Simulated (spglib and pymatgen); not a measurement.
## LiMg in C2/m

Space group C2/m (No. 12); a = 11.3941 Å, b = 3.0882 Å, c = 5.3552 Å, α = γ = 90.00°, β = 117.18°

| atom | site | symmetry | x | y | z |
|---|---|---|---|---|---|
| Li | 4i | m | 0.1252 | 0.5000 | 0.2916 |
| Mg | 4i | m | 0.1237 | 0.0000 | 0.7935 |

How many optical modes are there at Γ, of which symmetry, and which show in IR and Raman spectra?

Point group 2/m, 4 atoms in the primitive cell, 12 modes. Γ = 4Ag + 2Bg + 2Au + 4Bu. Acoustic: Au + 2Bu. IR active: Au + 2Bu. Raman active: 4Ag + 2Bg. Silent: none. (Labels as in phonopy's character tables, standard setting.)

The structure is the DFT-relaxed one (GGA, GGA+U or r2SCAN) of Materials Project entry mp-1094568. Worked out with spglib and pymatgen to 0.01 Å.
